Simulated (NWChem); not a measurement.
```
                              SMILES   formula  geometry optimised at
-  ---------------------------------  --------  ---------------------
A           [S]=[Mo](=[S])([SH])[OH]   MoH2S3O          PBE0/def2-SVP
B  [F][Ta]([CH3])([CH3])([CH3])[CH3]  C4H12FTa          PBE0/def2-SVP
C                         [AlH2][SH]     AlH3S          PBE0/def2-SVP
D                             FC1CC1     C3H5F    PBE-D3(BJ)/def2-SVP
```

Q: Rank by dipole moment, lowest first, as NWChem gives it at B3PW91/def2-SVP; def2 core potentials past Kr. Flexible species stand in one conformer each, which need not be the lowest.

A: B (0.60 D), C (1.11 D), D (1.63 D), A (2.19 D)
